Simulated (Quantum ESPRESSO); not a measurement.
Quick settings and what they miss: VRe (P1, 2 atoms in the cell)

Self-consistent single point.

```yaml
crystal:
  lattice:
    - [1.51484, -2.18667, 0.00000]
    - [1.51484, 2.18667, 0.00000]
    - [0.00000, 0.00000, 4.23057]
  atoms:
    - { symbol: V, position: [0.49906, 0.49929, 0.49746] }
    - { symbol: Re, position: [0.00094, 0.00071, 0.00254] }
```

Computed with LDA (PZ), GBRV 1.5 ultrasoft (LDA) pseudopotentials (plane waves; Quantum ESPRESSO).

Base settings: ecutwfc = 50 Ry; ecutrho = 400 Ry; occupations = smearing; smearing = gaussian; degauss = 0.0073499 Ry; potentials = {V: v_lda_v1.4.uspp.F.UPF, Re: re_lda_v1.2.uspp.F.UPF}; K_POINTS = automatic 11 11 7 0 0 0; conv_thr = 1e-09 Ry.

Tight run (finer mesh or higher cutoff; not a proven limit): ecutwfc: 50 Ry → 70 Ry; ecutrho: 400 Ry → 560 Ry; conv_thr: 1e-09 Ry → 7.3e-11 Ry; K_POINTS: automatic 11 11 7 0 0 0 → automatic 15 15 10 0 0 0. It gave Fermi level (on the code's own zero) 20.93 eV; pressure -12.00 GPa; largest force (vector length) 0.237 eV/Å.

Quick runs, as changes from the base:
- A: the base itself
- B: ecutwfc: 50 Ry → 30 Ry; ecutrho: 400 Ry → 240 Ry; smearing: gaussian → methfessel-paxton; degauss: 0.0073499 Ry → 0.0147 Ry; pseudopotentials: {V: v_lda_v1.4.uspp.F.UPF, Re: re_lda_v1.2.uspp.F.UPF} → {V: v_pbesol_v1.4.uspp.F.UPF, Re: re_pbesol_v1.2.uspp.F.UPF}; K_POINTS: automatic 11 11 7 0 0 0 → automatic 3 3 3 0 0 0 [PBEsol]
- C: ecutwfc: 50 Ry → 40 Ry; ecutrho: 400 Ry → 320 Ry; conv_thr: 1e-09 Ry → 7.3e-05 Ry; pseudopotentials: {V: v_lda_v1.4.uspp.F.UPF, Re: re_lda_v1.2.uspp.F.UPF} → {V: v_pbesol_v1.4.uspp.F.UPF, Re: re_pbesol_v1.2.uspp.F.UPF}; K_POINTS: automatic 11 11 7 0 0 0 → automatic 2 2 2 0 0 0 [PBEsol]
- D: ecutwfc: 50 Ry → 25 Ry; ecutrho: 400 Ry → 200 Ry; degauss: 0.0073499 Ry → 0.036749 Ry; pseudopotentials: {V: v_lda_v1.4.uspp.F.UPF, Re: re_lda_v1.2.uspp.F.UPF} → {V: v_pbesol_v1.4.uspp.F.UPF, Re: re_pbesol_v1.2.uspp.F.UPF}; K_POINTS: automatic 11 11 7 0 0 0 → automatic 8 8 8 1 1 1 [PBEsol]
- E: ecutwfc: 50 Ry → 35 Ry; ecutrho: 400 Ry → 280 Ry; K_POINTS: automatic 11 11 7 0 0 0 → automatic 4 4 4 1 1 1
- F: ecutwfc: 50 Ry → 30 Ry; ecutrho: 400 Ry → 240 Ry; conv_thr: 1e-09 Ry → 7.3e-06 Ry; K_POINTS: automatic 11 11 7 0 0 0 → automatic 6 6 6 0 0 0

Energies are extrapolated to zero smearing width, which holds to low order in the width alone (under cold and Methfessel-Paxton smearing the free energy itself is taken).

Dashes: energy of B, C, D, another energy zero; pressure of C, F, not trusted under this conv_thr with d or f elements.

† marks runs with another functional, U, potentials or spin treatment: their distance from the tight run is not a convergence error alone.

The count of work is k-points × plane waves × bands × iterations; it is no time. 

The starting cell comes from a database of computed structures (which also holds hypothetical and non-ambient phases and stackings), without a prior relaxation at this level. Its atoms were displaced at random from the sites of space group no. 65. Spin polarisation is off. In the base run, with a pressure of about -12 GPa the cell is away from its equilibrium volume at this level.

```csv
run,energy less tight (meV/atom),pressure less tight (GPa),largest miss in a force vector (eV/Å),count of work / tight
A,15.3,0.07,0.004,0.20
B†,–,4.18,0.043,0.0033
C†,–,–,0.009,0.0018
D†,–,-37.64,0.005,0.046
E,-27.1,-2.10,0.021,0.0093
F,75.1,–,0.013,0.018
```

Among the runs at the tight run's level, the energy misses run from 15.3 to 75.1 meV/atom.
